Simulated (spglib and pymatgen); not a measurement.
Simulated powder pattern, Cu Kα1, λ = 1.54056 Å (kinematic, ideal powder, no thermal factors, no anomalous dispersion; the 14 strongest lines at most, above 1 %, up to 2θ = 90°):

```csv
2θ (°),I/Imax (%)
20.24,56
20.26,38
21.54,48
23.87,64
25.97,27
27.83,83
29.48,54
30.60,60
31.51,100
32.57,37
34.50,48
37.68,53
42.38,27
48.86,30
```

Problem. Which structure gives this pattern?
A) Nb2TlPS10, Pc (No. 7), a = 7.2584 Å, b = 7.7437 Å, c = 13.1858 Å, α = γ = 90.00°, β = 106.80°
B) Nb2Tl5S4Cl9, Immm (No. 71), a = 7.2131 Å, b = 9.7973 Å, c = 15.9329 Å, α = β = γ = 90.00°
C) Cs5Nb2S4Br9, Immm (No. 71), a = 7.7173 Å, b = 11.2357 Å, c = 16.9846 Å, α = β = γ = 90.00°
D) Nb2Tl5S4Br9, Immm (No. 71), a = 7.4503 Å, b = 10.3911 Å, c = 16.2684 Å, α = β = γ = 90.00°

Solution. D, Nb2Tl5S4Br9, Immm (No. 71), a = 7.4503 Å, b = 10.3911 Å, c = 16.2684 Å, α = β = γ = 90.00°

Other candidates: Nb2TlPS10, DFT-relaxed, Materials Project mp-560847; Nb2Tl5S4Cl9, DFT-relaxed, Materials Project mp-555900; Cs5Nb2S4Br9, DFT-relaxed, Materials Project mp-556239.

Coordinates from mp-558099 of the Materials Project (computed, not measured). Analysis: spglib and pymatgen, 0.01 Å.
